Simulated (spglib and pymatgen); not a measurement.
Space group R-3, hexagonal axes (No. 148); a = 9.1445 Å, b = 9.1445 Å, c = 11.2537 Å, α = 90.00°, β = 90.00°, γ = 120.00°

```
atom  site  symmetry       x       y       z
----  ----  --------  ------  ------  ------
Lu      3a       -3.  0.0000  0.0000  0.0000
Mo     18f         1  0.0184  0.1773  0.4004
S       6c        3.  0.0000  0.0000  0.2349
S      18f         1  0.3816  0.0029  0.2512
```

### Question
List all atoms of the conventional cell.

### Answer
45 atoms, in fractional coordinates:

| atom | x | y | z |
|---|---|---|---|
| Lu | 0.0000 | 0.0000 | 0.0000 |
| Lu | 0.3333 | 0.6667 | 0.6667 |
| Lu | 0.6667 | 0.3333 | 0.3333 |
| Mo | 0.0184 | 0.1773 | 0.4004 |
| Mo | 0.1560 | 0.5078 | 0.0671 |
| Mo | 0.1589 | 0.9816 | 0.4004 |
| Mo | 0.1744 | 0.6851 | 0.2663 |
| Mo | 0.1773 | 0.1589 | 0.5996 |
| Mo | 0.3149 | 0.4894 | 0.2663 |
| Mo | 0.3517 | 0.8440 | 0.0671 |
| Mo | 0.4894 | 0.1744 | 0.7337 |
| Mo | 0.4922 | 0.6483 | 0.0671 |
| Mo | 0.5078 | 0.3517 | 0.9329 |
| Mo | 0.5106 | 0.8256 | 0.2663 |
| Mo | 0.6483 | 0.1560 | 0.9329 |
| Mo | 0.6851 | 0.5106 | 0.7337 |
| Mo | 0.8227 | 0.8411 | 0.4004 |
| Mo | 0.8256 | 0.3149 | 0.7337 |
| Mo | 0.8411 | 0.0184 | 0.5996 |
| Mo | 0.8440 | 0.4922 | 0.9329 |
| Mo | 0.9816 | 0.8227 | 0.5996 |
| S | 0.0000 | 0.0000 | 0.2349 |
| S | 0.0000 | 0.0000 | 0.7651 |
| S | 0.3333 | 0.6667 | 0.4318 |
| S | 0.3333 | 0.6667 | 0.9016 |
| S | 0.6667 | 0.3333 | 0.0984 |
| S | 0.6667 | 0.3333 | 0.5682 |
| S | 0.0029 | 0.6213 | 0.7488 |
| S | 0.0454 | 0.7149 | 0.0821 |
| S | 0.0483 | 0.3362 | 0.5845 |
| S | 0.2851 | 0.3304 | 0.0821 |
| S | 0.2880 | 0.9517 | 0.5845 |
| S | 0.3304 | 0.0454 | 0.9179 |
| S | 0.3362 | 0.2880 | 0.4155 |
| S | 0.3787 | 0.3816 | 0.7488 |
| S | 0.3816 | 0.0029 | 0.2512 |
| S | 0.6184 | 0.9971 | 0.7488 |
| S | 0.6213 | 0.6184 | 0.2512 |
| S | 0.6638 | 0.7120 | 0.5845 |
| S | 0.6696 | 0.9546 | 0.0821 |
| S | 0.7120 | 0.0483 | 0.4155 |
| S | 0.7149 | 0.6696 | 0.9179 |
| S | 0.9517 | 0.6638 | 0.4155 |
| S | 0.9546 | 0.2851 | 0.9179 |
| S | 0.9971 | 0.3787 | 0.2512 |

The structure is the DFT-relaxed one (GGA, GGA+U or r2SCAN) of Materials Project entry mp-1104347. Analysis: spglib and pymatgen, 0.01 Å.
